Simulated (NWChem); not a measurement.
System meant: C$_{3}$H$_{5}$BO$_{2}$; SMILES CB1COC1=O

Here is an NWChem input.

```
start job
memory heap 200 mb stack 900 mb global 1100 mb
geometry units angstroms noautoz
  C      0.681886    -2.166473     0.004938
  B     -0.017454    -0.791926    -0.031811
  C     -1.479071    -0.175822    -0.007981
  O     -0.904259     1.188984     0.030214
  C      0.433578     0.773544    -0.001525
  O      1.385356     1.512579     0.001860
  H      1.657920    -2.166343    -0.521314
  H      0.932662    -2.332836     1.081906
  H      0.062181    -3.025167    -0.318090
  H     -2.109867    -0.317007    -0.912796
  H     -2.109514    -0.368102     0.887402
end
basis spherical
  * library def2-svp
end
dft
  odft
  mult 2
  xc pbe0
  iterations 150
  mulliken
end
task dft energy
```

End of the output:

```
 Summary of "ao basis" -> "" (spherical)
 ------------------------------------------------------------------------------
       Tag                 Description            Shells   Functions and Types
 ---------------- ------------------------------  ------  ---------------------
 *                          def2-svp                  on all atoms

                                 NWChem DFT Module
                                 -----------------

 Summary of "ao basis" -> "ao basis" (spherical)
 ------------------------------------------------------------------------------
       Tag                 Description            Shells   Functions and Types
 ---------------- ------------------------------  ------  ---------------------
 C                          def2-svp                 6       14   3s2p1d
 B                          def2-svp                 6       14   3s2p1d
 O                          def2-svp                 6       14   3s2p1d
 H                          def2-svp                 3        5   2s1p

 Summary of "ao basis" -> "ao basis" (spherical)
 ------------------------------------------------------------------------------
       Tag                 Description            Shells   Functions and Types
 ---------------- ------------------------------  ------  ---------------------
 C                          def2-svp                 6       14   3s2p1d
 B                          def2-svp                 6       14   3s2p1d
 O                          def2-svp                 6       14   3s2p1d
 H                          def2-svp                 3        5   2s1p

  number of electrons :                   44
  multiplicity        :                    2
 ------------------------------------------------------------------------
  no. of electrons and multiplicity not compatible                  44
 ------------------------------------------------------------------------
 ------------------------------------------------------------------------
  current input line :
    26: task dft energy
 ------------------------------------------------------------------------
 ------------------------------------------------------------------------
 There is an error in the input file
 ------------------------------------------------------------------------
 For more information see the NWChem manual at https://nwchemgit.github.io

0: no. of electrons and multiplicity not compatible:Received an Error in Communication
```

Task: Find the fault in this run and fix the input.

Result: The input was rejected before any calculation. Cause: the multiplicity doesn't fit the number of electrons (an even count wants an odd multiplicity, and the reverse). This input runs:
```
start job
memory heap 200 mb stack 900 mb global 1100 mb
geometry units angstroms noautoz
  C      0.681886    -2.166473     0.004938
  B     -0.017454    -0.791926    -0.031811
  C     -1.479071    -0.175822    -0.007981
  O     -0.904259     1.188984     0.030214
  C      0.433578     0.773544    -0.001525
  O      1.385356     1.512579     0.001860
  H      1.657920    -2.166343    -0.521314
  H      0.932662    -2.332836     1.081906
  H      0.062181    -3.025167    -0.318090
  H     -2.109867    -0.317007    -0.912796
  H     -2.109514    -0.368102     0.887402
end
basis spherical
  C library def2-svp
  B library def2-svp
  O library def2-svp
  H library def2-svp
end
dft
  xc pbe0
  iterations 150
  mulliken
end
task dft energy
```
It converges to -292.04587 Ha (PBE0/def2-SVP).
